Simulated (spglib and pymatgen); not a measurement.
## LaRh structure problem

An unreduced description of a crystal follows.

```xyz
4
Lattice="-3.9198 -4.3746 1.5500 1.9790 7.0145 0.9930 -5.3483 -2.4074 -1.5824" Properties=species:S:1:pos:R:3 pbc="T T T"
La    -2.6266     1.4720     0.8946
La    -3.0062    -2.3420     1.1821
Rh    -5.8247    -2.8982    -0.3915
Rh    -5.1565    -0.3792     0.8857
```

Determine the space group and list the independent atoms.

Orthorhombic, point group mmm, Pearson symbol oS8; the primitive cell holds 4 atoms. Sites, in one of the equivalent choices of origin:

Space group Cmcm (No. 63); a = 3.9652 Å, b = 11.4845 Å, c = 4.1476 Å, α = β = γ = 90.00°

| atom | site | symmetry | x | y | z |
|---|---|---|---|---|---|
| La | 4c | m2m | 0.0000 | 0.1386 | 0.7500 |
| Rh | 4c | m2m | 0.0000 | 0.5884 | 0.2500 |

The structure is the DFT-relaxed one (GGA, GGA+U or r2SCAN) of Materials Project entry mp-1002107. Analysis: spglib and pymatgen, 0.01 Å.
